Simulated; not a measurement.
Space group Fm-3m (No. 225); a = b = c = 5.2386 Å, α = β = γ = 90.00°

| atom | site | symmetry | x | y | z |
|---|---|---|---|---|---|
| Si | 4a | m-3m | 0.0000 | 0.0000 | 0.0000 |
| Ge | 4b | m-3m | 0.5000 | 0.5000 | 0.5000 |

### Question
How many optical modes are there at Γ, of which symmetry, and which show in IR and Raman spectra?

### Answer
Point group m-3m, 2 atoms in the primitive cell, 6 modes. Γ = 2T1u. Acoustic: T1u. IR active: T1u. Raman active: none. Silent: none. (Labels as in phonopy's character tables, standard setting.)

The structure was relaxed: PBE, not spin-polarised, no dispersion term. The cell is a decorated prototype, which may or may not be a known phase. Worked out with spglib and pymatgen to 0.01 Å.
